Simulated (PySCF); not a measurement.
Gas-phase reaction: 2 GaHCl₂ + 4 HCl ⇌ Ga₂H₆ + 4 Cl₂

Energies from PySCF, thermal terms from the rigid-rotor harmonic-oscillator model, ideal gas at 1 bar. † marks an energy on the PBE0/def2-TZVP geometry and frequencies. CCSD(T) freezes the core. All species are closed-shell singlets. Ga: all electrons, no relativistic terms. GaHCl₂, Ga₂H₆: computed as isolated molecules; such fragments, hydroxides, amides, oligomers or adducts are transient or little studied in the gas. CCSD(T) isn't extrapolated to the basis-set limit; its ΔH°(298 K) is 1173.8 kJ in def2-SVP and 1094.9 kJ in def2-TZVPP. The harmonic model lacks anharmonicity and excited electronic states, which grow with temperature; levels with a mode under 35 cm⁻¹ are left out.

ΔH° and ΔS° at 298 K: BLYP/def2-TZVP† 1001 kJ, -160 J/K; CCSD(T)/def2-TZVPP† 1095 kJ, -160 J/K; HF/def2-TZVP† 1193 kJ, -160 J/K.

With the heat capacities included, give log10 K (1 bar) at 800, 1000, 1600, 2000, 2500 K from BLYP/def2-TZVP†, CCSD(T)/def2-TZVPP†, HF/def2-TZVP†.


| T (K) | BLYP/def2-TZVP† | CCSD(T)/def2-TZVPP† | HF/def2-TZVP† |
|---|---|---|---|
| 800 | -73.9 | -80.0 | -86.4 |
| 1000 | -60.8 | -65.7 | -70.8 |
| 1600 | -41.0 | -44.0 | -47.2 |
| 2000 | -34.3 | -36.7 | -39.3 |
| 2500 | -28.9 | -30.8 | -32.9 |
